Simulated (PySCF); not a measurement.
Constitutional and geometric isomers with formula C2H2O2. Isolated molecules, 0 K electronic values unless said otherwise. One relaxed conformer stands for each flexible species; it need not be the lowest. Strings in code marks are SMILES.

Level of theory: PBE-D3(BJ)/def2-TZVP // B3LYP-D3(BJ)/def2-TZVP (PySCF 2.14.0). All candidates: neutral, multiplicity 1. 

| Property | Value |
|---|---|
| HOMO | -6.75 eV |
| LUMO | -1.27 eV |
| HOMO–LUMO gap | 5.47 eV |

Q: Identify which member has these values.
A) `O=CC=O` (O–C–C–O torsion 180°)
B) `O=C1CO1`
C) `O=C=CO`

A: B, `O=C1CO1`. The others give `O=CC=O` (O–C–C–O torsion 180°): -6.24 eV, -4.28 eV, 1.97 eV; `O=C=CO`: -5.44 eV, -2.67 eV, 2.77 eV
